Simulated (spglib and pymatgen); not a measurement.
Space group P2₁/m (No. 11); a = 5.9467 Å, b = 3.9845 Å, c = 10.4187 Å, α = γ = 90.00°, β = 97.83°

```tsv
atom	site	symmetry	x	y	z
Hf	2e	m	0.2873	0.7500	0.1590
Te	2e	m	0.5614	0.2500	0.3200
Te	2e	m	0.2374	0.2500	0.9505
Te	2e	m	0.0976	0.2500	0.3267
```

Task: Decompose the zone-centre vibrations into irreducible representations and say which are IR or Raman active.

Result: Point group 2/m, 8 atoms in the primitive cell, 24 modes. Γ = 8Ag + 4Bg + 4Au + 8Bu. Acoustic: Au + 2Bu. IR active: 3Au + 6Bu. Raman active: 8Ag + 4Bg. Silent: none. (Labels as in phonopy's character tables, standard setting.)

The structure is the DFT-relaxed one (GGA, GGA+U or r2SCAN) of Materials Project entry mp-1025459. By spglib and pymatgen, symprec 0.01 Å.
